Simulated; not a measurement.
# Variants of one calculation on VBiO4 (I4_1/a, 12 atoms in the cell)

```xyz
12
Lattice="-2.5636 2.5636 5.8019 2.5636 -2.5636 5.8019 2.5636 2.5636 -5.8019" Properties=species:S:1:pos:R:3 pbc="T T T"
V      0.0000     0.0000     5.8019
V      2.5636     0.0000     2.9009
Bi     0.0000     0.0000     0.0000
Bi     0.0000     2.5636     2.9009
O      3.2867     1.2817    -0.9182
O      3.8455     0.7231     1.9827
O     -0.7231     1.2819     4.8837
O      1.2817    -0.7231     1.9827
O      1.8405     1.2819     3.8191
O      1.2817     1.8405     0.9182
O      3.2867    -1.2819     3.8191
O      1.2819     0.7231     6.7201
```

Base run A: revPBE, PAW files made with PBE, self-consistent single point.

Its settings: basis.ecutwfc = 420 eV; kpoints.mp_grid.grid = 6 6 6; kpoints.mp_grid.shift = 0.5 0.5 0.5; hamiltonian.xc = revpbe; hamiltonian.pseudopotentials = {kind: paw} (the program's default PAW files); scf.occupations.method = fixed.

The starting cell comes from a database of computed structures (which also holds hypothetical and non-ambient phases and stackings), without a prior relaxation at this level. Its lattice was rescaled by a random factor within 2.5 % of one. Spin-orbit coupling is off. In the base run, with a pressure of about 6 GPa the cell is away from its equilibrium volume at this level. The program's pressure includes its estimate of the finite-basis (Pulay) stress. The shifted mesh does not hold Γ, so a gap read on it misses any band edge there.

ΔF is the free energy per atom less that of run A. A dash stands where there is no value to compare (another energy zero or no entropy term, no result, no spin, no clean gap, or a mesh too coarse for one). Absolute energies have different zeros for different potentials, functionals, Hubbard and dispersion terms and are not compared across them.

Run A gave: pressure (GPa) 6.50; largest force (eV/Å) 0.093; gap on the mesh (eV) 2.146; k-points 35; valence electrons 104; rough core time (s) 20.

Runs:
- B: scf.convergence.dr2_threshold: default (1e-07 eV) → 1e-10 eV
- C: 1 x 2 x 1 supercell, mesh divided to match; kpoints.mp_grid.grid: 6 6 6 → 6 3 6
- D: kpoints.mp_grid.grid: 6 6 6 → 4 4 4
- E: hamiltonian.dispersion: default → d3bjatm [revPBE-D3BJ-ATM]
- F: scf.mixing.preconditioner: default (the program chose Resta) → kerker_dos
- G: scf.mixing.algorithm: default (the program chose MSR1) → anderson
- H: scf.mixing.algorithm: default (the program chose MSR1) → anderson; scf.mixing.beta: default → 0.3

Question: What does run E change against A?

Answer: The pressure goes from 6.50 to 1.24 GPa, the largest force goes from 0.093 to 0.108 eV/Å and the gap on the mesh stays at 2.146 eV.

Question: What does run D change against A?

Answer: The free energy stays essentially unchanged (within 1 meV/atom), the pressure stays at 6.50 GPa, the largest force stays at 0.093 eV/Å and the gap on the mesh goes from 2.146 to 2.217 eV.

```csv
run,ΔF (meV/atom),pressure (GPa),largest force (eV/Å),gap on the mesh (eV),k-points,valence electrons,rough core time (s)
A,0.00,6.50,0.093,2.146,35,104,20
B,0.00,6.50,0.093,2.147,35,104,30
C,0.00,6.50,0.093,2.147,54,208,200
D,0.06,6.50,0.093,2.217,12,104,9
E,–,1.24,0.108,2.146,35,104,20
F,0.00,6.50,0.093,2.147,35,104,20
G,0.00,6.50,0.093,2.146,35,104,30
H,0.00,6.50,0.092,2.147,35,104,30
```

Keys are those of the program.
